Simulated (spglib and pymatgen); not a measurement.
Space group R-3m, hexagonal axes (No. 166); a = b = 5.7443 Å, c = 14.0107 Å, α = β = 90.00°, γ = 120.00°

| atom | site | symmetry | x | y | z |
|---|---|---|---|---|---|
| In | 3a | -3m | 0.0000 | 0.0000 | 0.0000 |
| Rh | 9e | .2/m | 0.0000 | 0.5000 | 0.0000 |
| Pb | 3b | -3m | 0.0000 | 0.0000 | 0.5000 |
| S | 6c | 3m | 0.0000 | 0.0000 | 0.2183 |

The cell is strained by +2 % along [110]; perpendicular directions and fractional coordinates are kept.

Question: Give the symmetry of the changed crystal and its independent sites.

Answer: Monoclinic, point group 2/m (order 4, from 12), Pearson symbol mS14. (No energy is implied.) Sites in one of the equivalent settings:

Space group C2/m (No. 12); a = 9.912 Å, b = 5.859 Å, c = 5.728 Å, α = 90.00°, β = 125.07°, γ = 90.00°

| atom | site | symmetry | x | y | z |
|---|---|---|---|---|---|
| In | 2a | 2/m | 0.0000 | 0.0000 | 0.0000 |
| Rh | 4f | -1 | 0.2500 | 0.2500 | 0.5000 |
| Rh | 2b | 2/m | 0.0000 | 0.5000 | 0.0000 |
| Pb | 2d | 2/m | 0.0000 | 0.5000 | 0.5000 |
| S | 4i | m | 0.2183 | 0.0000 | 0.7817 |

The structure is the DFT-relaxed one (GGA, GGA+U or r2SCAN) of Materials Project entry mp-1077905. (spglib and pymatgen; tolerance 0.01 Å.)
